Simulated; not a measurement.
# Habitual settings against a tight run: Mg5Zn (P1, 6 atoms in the cell)

Self-consistent single point.

```
Mg5Zn
1.0
    4.96013     0.00000     0.00000
    0.00000     1.57452     7.93283
    0.00000    -1.57452     7.93283
Mg Zn
5 1
Direct
  0.50421   0.00832   0.99140
  0.49675   0.67297   0.68074
  0.50215   0.34345   0.31570
  0.99304   0.56670   0.55024
  0.99383   0.86889   0.89199
  0.01002   0.20632   0.23659
```

Computed with PBEsol, PAW files made with PBE (plane waves).

Base settings: basis.ecutwfc = 30.9 Ry; kpoints.mp_grid.grid = 4 7 7; hamiltonian.xc = pbesol; hamiltonian.pseudopotentials = {kind: paw} (the program's default PAW files); scf.occupations.method = cold; scf.occupations.width = 0.0073 Ry.

Tight run (finer mesh or higher cutoff; not a proven limit): basis.ecutwfc: 30.9 Ry → 43.4 Ry; kpoints.mp_grid.grid: 4 7 7 → 6 10 10; scf.convergence.dr2_threshold: default (1e-07 eV) → 1e-09 eV. It gave Fermi level (on the code's own zero) 6.56 eV; pressure 0.25 GPa; largest force (vector length) 0.447 eV/Å.

Quick runs, as changes from the base:
- A: the base itself
- B: kpoints.mp_grid.grid: 4 7 7 → 4 4 4; scf.occupations.width: 0.0073 Ry → 0.02 Ry; kpoints.mp_grid.shift: default → 0.5 0.5 0.5; scf.convergence.dr2_threshold: default (1e-07 eV) → 0.001 eV
- C: basis.ecutwfc: 30.9 Ry → 15.4 Ry; kpoints.mp_grid.grid: 4 7 7 → 8 8 8; scf.occupations.width: 0.0073 Ry → 0.01 Ry
- D: basis.ecutwfc: 30.9 Ry → 21.7 Ry; kpoints.mp_grid.grid: 4 7 7 → 4 4 4; hamiltonian.xc: pbesol → lda; scf.convergence.dr2_threshold: default (1e-07 eV) → 0.0001 eV [LDA (PW92)]
- E: basis.ecutwfc: 30.9 Ry → 15.4 Ry; kpoints.mp_grid.grid: 4 7 7 → 4 4 4
- F: basis.ecutwfc: 30.9 Ry → 18.4 Ry; kpoints.mp_grid.grid: 4 7 7 → 3 3 3; hamiltonian.xc: pbesol → lda; kpoints.mp_grid.shift: default → 0.5 0.5 0.5 [LDA (PW92)]

Energies are extrapolated to zero smearing width, which holds to low order in the width alone.

Dashes: energy of D, F, another energy zero.

† marks runs with another functional, U, potentials or spin treatment: their distance from the tight run is not a convergence error alone.

The count of work is k-points × plane waves × bands × iterations; it is no time. 

Pressures in the table are the program's without its Pulay estimate, at a fixed set of plane waves; the tight run's value above holds the estimate.

The starting cell comes from a database of computed structures (which also holds hypothetical and non-ambient phases and stackings), without a prior relaxation at this level. Its atoms were displaced at random from the sites of space group no. 38.

```
run  energy less tight (meV/atom)  pressure less tight (GPa)  largest miss in a force vector (eV/Å)  count of work / tight
---  ----------------------------  -------------------------  -------------------------------------  ---------------------
A                             0.2                       0.03                                  0.028                   0.18
B                           -17.9                       0.07                                  0.210                  0.041
C                          2082.2                     -87.72                                  0.108                   0.15
D†                              –                      -5.80                                  0.044                  0.027
E                          2080.8                     -87.99                                  0.121                  0.023
F†                              –                     -23.47                                  0.077                  0.010
```

Among the runs at the tight run's level, the energy misses run from 0.2 to 2082.2 meV/atom.

Keys are those of the program.
